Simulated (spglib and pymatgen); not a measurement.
**Rb$_{2}$ScAgI$_{6}$ structure problem**

Space group Fm-3m (No. 225); a = 11.880 Å, b = 11.880 Å, c = 11.880 Å, α = 90.00°, β = 90.00°, γ = 90.00°

```
atom  site  symmetry       x       y       z
----  ----  --------  ------  ------  ------
Rb      8c      -43m  0.2500  0.2500  0.2500
Sc      4a      m-3m  0.0000  0.0000  0.0000
Ag      4b      m-3m  0.5000  0.5000  0.5000
I      24e      4m.m  0.0000  0.0000  0.2443
```

Which lines does a powder of this crystal give with Cu Kα radiation (λ = 1.54184 Å)?

Simulated powder pattern, Cu Kα, λ = 1.54184 Å (kinematic, ideal powder, no thermal factors, no anomalous dispersion; the 30 strongest lines at most, above 1 %, up to 2θ = 90°):

| 2θ (°) | I/Imax (%) | hkl |
|---|---|---|
| 12.91 | 1.2 | (111) |
| 14.91 | 26 | (200) |
| 21.15 | 2.8 | (220) |
| 24.86 | 3.2 | (311) |
| 25.98 | 98 | (222) |
| 30.09 | 100 | (400) |
| 32.86 | 3.4 | (331) |
| 33.74 | 14 | (420) |
| 37.07 | 1.2 | (422) |
| 39.41 | 1.2 | (333)+(511) |
| 43.07 | 73 | (440) |
| 45.83 | 7.0 | (442)+(600) |
| 50.99 | 45 | (622) |
| 53.43 | 25 | (444) |
| 55.80 | 3.2 | (640) |
| 59.79 | 2.1 | (731)+(553) |
| 62.55 | 12 | (800) |
| 64.17 | 1.3 | (733) |
| 64.70 | 3.8 | (644)+(820) |
| 68.90 | 18 | (662) |
| 70.96 | 32 | (840) |
| 72.99 | 2.5 | (842) |
| 78.96 | 24 | (844) |
| 80.92 | 1.3 | (860)+(10 0 0) |
| 84.33 | 1.0 | (773)+(951) |
| 84.81 | 14 | (10 2 2)+(666) |
| 88.68 | 2.5 | (864)+(10 4 0) |

The structure is the DFT-relaxed one (GGA, GGA+U or r2SCAN) of Materials Project entry mp-1111799. Worked out with spglib and pymatgen to 0.01 Å.
